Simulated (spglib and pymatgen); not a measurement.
This cell was written in a non-standard basis with a shifted origin.

```
CELL_PARAMETERS angstrom
     -9.82460     3.93839     6.87924
    -12.39899     2.25270     4.16768
      7.45483   -15.51959    -3.63334
ATOMIC_POSITIONS crystal
  As 0.38799 0.72998 0.08693
  As 0.74023 0.55793 0.75898
  As 0.01707 0.55793 0.25898
  As 0.66227 0.37382 0.44309
  As 0.68111 0.72998 0.58693
  As 0.83779 0.75508 0.06183
  As 0.77867 0.92713 0.88978
  As 0.13091 0.75508 0.56183
  As 0.50183 0.92713 0.38978
  As 0.83147 0.37382 0.94309
  As 0.68743 0.11124 0.70567
  As 0.85663 0.11124 0.20567
  La 0.78969 0.43356 0.38335
  La 0.72921 0.05150 0.26541
  La 0.46509 0.43356 0.88335
  La 0.05381 0.05150 0.76541
  Zn 0.98709 0.72851 0.58840
  Zn 0.42451 0.14665 0.67026
  Zn 0.43101 0.75655 0.56036
  Zn 0.86955 0.52933 0.28758
  Zn 0.53181 0.75655 0.06036
  Zn 0.00215 0.52933 0.78758
  Zn 0.97791 0.14665 0.17026
  Zn 0.08789 0.72851 0.08840
  Zn 0.51675 0.95573 0.86118
  Zn 0.64935 0.95573 0.36118
  Zn 0.54099 0.33841 0.47850
  Zn 0.09439 0.33841 0.97850
```

Question: What is the symmetry of this crystal? Give space group, standard cell and sites.

Answer: Orthorhombic, point group mmm, Pearson symbol oP28; the primitive cell holds 28 atoms. Sites, in one of the equivalent choices of origin:

Space group Pnma (No. 62); a = 12.6237 Å, b = 4.1014 Å, c = 11.5522 Å, α = β = γ = 90.00°

```tsv
atom	site	symmetry	x	y	z
La	4c	.m.	0.1623	0.2500	0.4410
Zn	4c	.m.	0.0504	0.2500	0.7360
Zn	4c	.m.	0.2233	0.2500	0.1541
Zn	4c	.m.	0.0663	0.7500	0.0368
As	4c	.m.	0.1384	0.2500	0.9346
As	4c	.m.	0.1466	0.7500	0.2374
As	4c	.m.	0.4154	0.2500	0.1187
```

The structure is the DFT-relaxed one (GGA, GGA+U or r2SCAN) of Materials Project entry mp-866648. Worked out with spglib and pymatgen to 0.01 Å.
